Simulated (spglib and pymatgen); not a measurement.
K2MnF6: cubic, a = 8.0692 Å, b = 8.0692 Å, c = 8.0692 Å, α = 90.00°, β = 90.00°, γ = 90.00°.

Q: Compute d for (3 0 -2) and (103) and their interplanar angle.

A: d(3 0 -2) = 2.238 Å, d(103) = 2.552 Å, angle between normals 105.3°; both lie in the zone [0 -1 0].

Q: Compute d for (0 3 -1) and (1 1 -1) and their interplanar angle.

A: d(0 3 -1) = 2.552 Å, d(1 1 -1) = 4.659 Å, angle between normals 43.1°; both lie in the zone [-2 -1 -3].

Q: Give the spacings of the planes (331) and (0 2 -1) and the angle between them.

A: d(331) = 1.851 Å, d(0 2 -1) = 3.609 Å, angle between normals 59.1°; both lie in the zone [-5 3 6].

Structure: Materials Project mp-557397, relaxed with DFT. By spglib and pymatgen, symprec 0.01 Å.
